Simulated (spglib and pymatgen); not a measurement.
KFe(MoO4)2: trigonal, a = 5.6768 Å, b = 5.6768 Å, c = 7.0228 Å, α = 90.00°, β = 90.00°, γ = 120.00°.

Q: Give the spacings of the planes (3 3 -2) and (2 -1 3) and the angle between them.

A: d(3 3 -2) = 0.914 Å, d(2 -1 3) = 1.806 Å, angle between normals 83.9°; both lie in the zone [7 -13 -9].

Q: Compute d for (032) and (313) and their interplanar angle.

A: d(032) = 1.485 Å, d(313) = 1.178 Å, angle between normals 40.9°; both lie in the zone [7 6 -9].

Q: Compute d for (3 3 -1) and (112) and their interplanar angle.

A: d(3 3 -1) = 0.938 Å, d(112) = 2.207 Å, angle between normals 46.6°; both lie in the zone [1 -1 0].

The structure is the DFT-relaxed one (GGA, GGA+U or r2SCAN) of Materials Project entry mp-19362. Worked out with spglib and pymatgen to 0.01 Å.
